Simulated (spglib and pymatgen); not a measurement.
**Ca(BH4)2: one structure**

Input:

```yaml
crystal:
  lattice:
    - [0.00000, 4.39485, 6.58907]
    - [3.75122, 0.00000, 6.58907]
    - [3.75122, 4.39485, 0.00000]
  atoms:
    - { symbol: Ca, position: [0.75000, 0.75000, 0.75000] }
    - { symbol: Ca, position: [0.50000, 0.50000, 0.50000] }
    - { symbol: B, position: [0.97071, 0.97071, 0.52929] }
    - { symbol: B, position: [0.52929, 0.52929, 0.97071] }
    - { symbol: B, position: [0.27929, 0.27929, 0.72071] }
    - { symbol: B, position: [0.72071, 0.72071, 0.27929] }
    - { symbol: H, position: [0.05306, 0.78254, 0.44672] }
    - { symbol: H, position: [0.78254, 0.05306, 0.71768] }
    - { symbol: H, position: [0.71768, 0.44672, 0.78254] }
    - { symbol: H, position: [0.44672, 0.71768, 0.05306] }
    - { symbol: H, position: [0.19694, 0.46746, 0.80328] }
    - { symbol: H, position: [0.46746, 0.19694, 0.53232] }
    - { symbol: H, position: [0.53232, 0.80328, 0.46746] }
    - { symbol: H, position: [0.80328, 0.53232, 0.19694] }
    - { symbol: H, position: [0.12272, 0.32744, 0.65256] }
    - { symbol: H, position: [0.32744, 0.12272, 0.89728] }
    - { symbol: H, position: [0.89728, 0.65256, 0.32744] }
    - { symbol: H, position: [0.65256, 0.89728, 0.12272] }
    - { symbol: H, position: [0.12728, 0.92256, 0.59744] }
    - { symbol: H, position: [0.92256, 0.12728, 0.35272] }
    - { symbol: H, position: [0.35272, 0.59744, 0.92256] }
    - { symbol: H, position: [0.59744, 0.35272, 0.12728] }
```

Find the space group, the conventional cell and the occupied Wyckoff positions.

Orthorhombic, point group mmm, Pearson symbol oF88; the primitive cell holds 22 atoms. Sites, in one of the equivalent choices of origin:

Space group Fddd, origin choice 1 (No. 70); a = 7.5024 Å, b = 8.7897 Å, c = 13.1781 Å, α = β = γ = 90.00°

```json
[
 {"atom": "Ca", "site": "8b", "symmetry": "222", "x": "0.5000", "y": "0.5000", "z": "0.5000"},
 {"atom": "B", "site": "16g", "symmetry": "..2", "x": "0.0000", "y": "0.0000", "z": "0.2793"},
 {"atom": "H", "site": "32h", "symmetry": "1", "x": "0.1354", "y": "0.0001", "z": "0.3322"},
 {"atom": "H", "site": "32h", "symmetry": "1", "x": "0.0100", "y": "0.1124", "z": "0.2251"}
]
```

The structure is the DFT-relaxed one (GGA, GGA+U or r2SCAN) of Materials Project entry mp-1190619. Worked out with spglib and pymatgen to 0.01 Å.
